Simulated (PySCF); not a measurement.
Gas-phase reaction: 3 C3H8 + C6H6 ⇌ 5 C3H6 (cyclic)

Energies from PySCF (xtb for GFN2), thermal terms from the rigid-rotor harmonic-oscillator model, ideal gas at 1 bar. Table values come from the NASA 1993 polynomials. † marks an energy on the PBE0/def2-TZVP geometry and frequencies; other levels use their own. MP2 and CCSD(T) freeze the core. 6-31G* has spherical d functions here. All species are closed-shell singlets. B3LYP is the form with VWN-RPA correlation. MP2 isn't extrapolated to the basis-set limit. CCSD(T) isn't extrapolated to the basis-set limit.

```tsv
level	ΔH°(298 K), kJ
table	497.7
B3LYP/6-31G*	524.4
CCSD(T)/def2-SVP†	507.4
GFN2-xTB	360.3
HF/6-31G*	…
MP2/def2-SVP†	…
PBE/def2-TZVP†	…
ωB97X-V/def2-TZVP†	…
```

Problem. Fill in the missing entries.

Solution. 
- HF/6-31G*, ΔH°(298 K), kJ: 515.8
- MP2/def2-SVP†, ΔH°(298 K), kJ: 502.0
- PBE/def2-TZVP†, ΔH°(298 K), kJ: 466.6
- ωB97X-V/def2-TZVP†, ΔH°(298 K), kJ: 457.8
